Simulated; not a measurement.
Species: sum formula HBOF, net charge 0, doublet state. It need not be the lowest isomer of its formula. 
Geometry from a B3LYP-D3(BJ)/def2-TZVP optimisation:
```xyz
4

B     -0.2891     0.2478     0.3691
F     -0.9234    -0.5499    -0.4789
O      1.0299     0.4649     0.3508
H      1.5174    -0.0097    -0.3418
```
Charge 0, spin multiplicity 2.

Quantity: atomisation energy (electronic, to ground-state atoms), in eV. Cores are frozen in the correlated levels unless marked. Open shells are spin-unrestricted. Spin-orbit coupling is left out. Non-relativistic unless marked X2C. The coupled-cluster limit lacks core correlation, which all-electron functionals hold. CBS(X,Y): correlation extrapolated as X^-3; Hartree-Fock from the larger set (for Q and 5 zeta extrapolated as (X+1)exp(-9√X)).

```json
[
 {"level": "HF/STO-3G", "program": "unnamed code", "atomisation energy (eV)": "12.14"},
 {"level": "HF/cc-pV5Z", "program": "unnamed code", "atomisation energy (eV)": "12.31"},
 {"level": "PBE/def2-TZVPD", "program": "unnamed code", "atomisation energy (eV)": "17.29"},
 {"level": "B3LYP-D4/def2-TZVPD", "program": "unnamed code + dftd4", "atomisation energy (eV)": "16.67"}
]
```

### Question
Estimate the value at CCSD(T)/CBS(cc-pVQZ,cc-pV5Z) as computed with an electronic-structure code.

### Answer
16.64 eV
